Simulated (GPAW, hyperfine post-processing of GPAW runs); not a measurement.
# Reading the 7Li spectrum of Li2CrO3

Calculated values: DFT, revPBE+U, plane-wave PAW, GPAW setups, collinear spin, scalar-relativistic (GPAW), contact and point-dipole shifts scaled to 320 K with Θ = 0 K (a pure Curie law); spin-only moments, above the ordering temperature.

```cif
data_structure
_symmetry_space_group_name_H-M 'P 1'
_symmetry_Int_Tables_number 1
_cell_length_a 5.2902
_cell_length_b 5.2902
_cell_length_c 5.2620
_cell_angle_alpha 113.564
_cell_angle_beta 113.564
_cell_angle_gamma 65.579
_cell_volume 117.96
loop_
_atom_site_label
_atom_site_type_symbol
_atom_site_fract_x
_atom_site_fract_y
_atom_site_fract_z
_atom_site_occupancy
Cr1 Cr 0.08669 0.91331 0.75000 1
Cr2 Cr 0.91331 0.08669 0.25000 1
O3 O 0.08328 0.22501 0.07227 1
O4 O 0.22501 0.08328 0.57227 1
O5 O 0.39545 0.60455 0.75000 1
O6 O 0.60455 0.39545 0.25000 1
O7 O 0.77499 0.91672 0.42773 1
O8 O 0.91672 0.77499 0.92773 1
Li9 Li 0.41762 0.25961 0.42342 1
Li10 Li 0.25961 0.41762 0.92342 1
Li11 Li 0.74039 0.58238 0.07658 1
Li12 Li 0.58238 0.74039 0.57658 1
```

7Li MAS at 2.35 T (38.9 MHz), 20 kHz, 320 K; contact and dipolar shift alone, no orbital or quadrupolar part; lines under 1.5 % of the strongest are left out. Lines of the NMR spectrum (strongest = 100):

```tsv
position (ppm)	intensity
-374.3	9.2
140.0	100
654.3	7.3
1168.6	1.7
```

**Question.** Which lines are isotropic ones rather than spinning sidebands, and which Li atoms give them?

Sidebands are spaced by 514 ppm (the spinning rate over the resonance of 38.9 MHz). An isotropic line need not be the tallest: it is the area-weighted centre of its own family of sidebands, and the one that stays put when the rate is changed. Isotropic shifts: 140 ppm for atom 9 and the 3 atoms equivalent to it (6 Cr through links of 89 to 94° (4), 121 to 125° (3) and 173° (1)), reduced anisotropy 537 ppm.

Measured cost of this study's runs, whether or not they are used above (GPAW, Li2CrO3, 12 atoms, k-mesh 4×4×4), all on 4 MPI ranks of Arm Neoverse V1, shared host:

| run | level | cutoff | runs | wall time |
| --- | --- | --- | --- | --- |
| SCF | revPBE+U, spin-polarised | 500 eV | 5 | 85 s to 2 min each |
| relaxation | revPBE+U, spin-polarised | 500 eV | 1 | 3.6 min |
| SCF | LDA+U, spin-polarised | 500 eV | 1 | 2.4 min |
| SCF | revPBE+U, spin-polarised | 650 eV | 1 | 97 s |

[Logs are printed without paths, hosts, clocks, repeated set-up lines and the standing remarks that a program may print on its own settings, such as how far it seeks lower states.]

[Hosts, paths, dates, database ids (printed as entryN), source tags and the programs' standing remarks are cut or masked in the printed files.]
